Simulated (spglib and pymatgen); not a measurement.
Space group Pnma (No. 62); a = 9.580 Å, b = 4.140 Å, c = 15.514 Å, α = β = γ = 90.00°

```tsv
atom	site	symmetry	x	y	z
Cd	4c	.m.	0.1686	0.2500	0.4472
In	4c	.m.	0.0360	0.7500	0.1765
Br	4c	.m.	0.1647	0.2500	0.0077
Br	4c	.m.	0.2917	0.2500	0.2896
Br	4c	.m.	0.0189	0.2500	0.6039
```

Decompose the zone-centre vibrations into irreducible representations and say which are IR or Raman active.

Point group mmm, 20 atoms in the primitive cell, 60 modes. Γ = 10Ag + 5B1g + 10B2g + 5B3g + 5Au + 10B1u + 5B2u + 10B3u. Acoustic: B1u + B2u + B3u. IR active: 9B1u + 4B2u + 9B3u. Raman active: 10Ag + 5B1g + 10B2g + 5B3g. Silent: 5Au. (Labels as in phonopy's character tables, standard setting.)

Coordinates from mp-505222 of the Materials Project (computed, not measured). By spglib and pymatgen, symprec 0.01 Å.
